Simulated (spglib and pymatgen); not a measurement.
Space group P6/mmm (No. 191); a = b = 5.4285 Å, c = 4.3933 Å, α = β = 90.00°, γ = 120.00°

```json
[
 {"atom": "La", "site": "1a", "symmetry": "6/mmm", "x": "0.0000", "y": "0.0000", "z": "0.0000"},
 {"atom": "Pt", "site": "2c", "symmetry": "-6m2", "x": "0.3333", "y": "0.6667", "z": "0.0000"},
 {"atom": "Pt", "site": "3g", "symmetry": "mmm", "x": "0.5000", "y": "0.5000", "z": "0.5000"}
]
```

Compute the powder pattern for neutron radiation (λ = 1.5401 Å).

Simulated powder pattern, neutron, λ = 1.5401 Å (kinematic, ideal powder, no thermal factors, coherent scattering alone; the 30 strongest lines at most, above 1 %, up to 2θ = 90°):

| 2θ (°) | d (Å) | I/Imax (%) | hkl |
|---|---|---|---|
| 18.85 | 4.701 | 17 | (1 0 -1 0) |
| 27.76 | 3.210 | 9.3 | (1 0 -1 1) |
| 32.96 | 2.714 | 16 | (1 1 -2 0) |
| 38.25 | 2.351 | 28 | (2 0 -2 0) |
| 38.96 | 2.309 | 100 | (1 1 -2 1) |
| 41.04 | 2.197 | 35 | (0002) |
| 43.62 | 2.073 | 54 | (2 0 -2 1) |
| 45.53 | 1.990 | 6.6 | (1 0 -1 2) |
| 51.36 | 1.777 | 5.4 | (2 1 -3 0) |
| 53.61 | 1.708 | 13 | (1 1 -2 2) |
| 55.74 | 1.647 | 5.4 | (2 1 -3 1) |
| 57.34 | 1.605 | 28 | (2 0 -2 2) |
| 58.86 | 1.567 | 5.8 | (3 0 -3 0) |
| 62.89 | 1.476 | 45 | (3 0 -3 1) |
| 66.84 | 1.398 | 2.0 | (1 0 -1 3) |
| 67.75 | 1.382 | 7.1 | (2 1 -3 2) |
| 69.14 | 1.357 | 46 | (2 2 -4 0) |
| 72.40 | 1.304 | 3.3 | (3 1 -4 0) |
| 73.38 | 1.289 | 37 | (1 1 -2 3) |
| 74.26 | 1.276 | 8.4 | (3 0 -3 2) |
| 76.05 | 1.250 | 3.5 | (3 1 -4 1) |
| 76.56 | 1.243 | 23 | (2 0 -2 3) |
| 81.87 | 1.175 | 8.9 | (4 0 -4 0) |
| 83.67 | 1.155 | 73 | (2 2 -4 2) |
| 85.41 | 1.135 | 21 | (4 0 -4 1) |
| 85.91 | 1.130 | 3.1 | (2 1 -3 3) |
| 86.75 | 1.121 | 5.4 | (3 1 -4 2) |
| 89.03 | 1.098 | 11 | (0004) |

Coordinates from mp-1832 of the Materials Project (computed, not measured). Analysis: spglib and pymatgen, 0.01 Å.
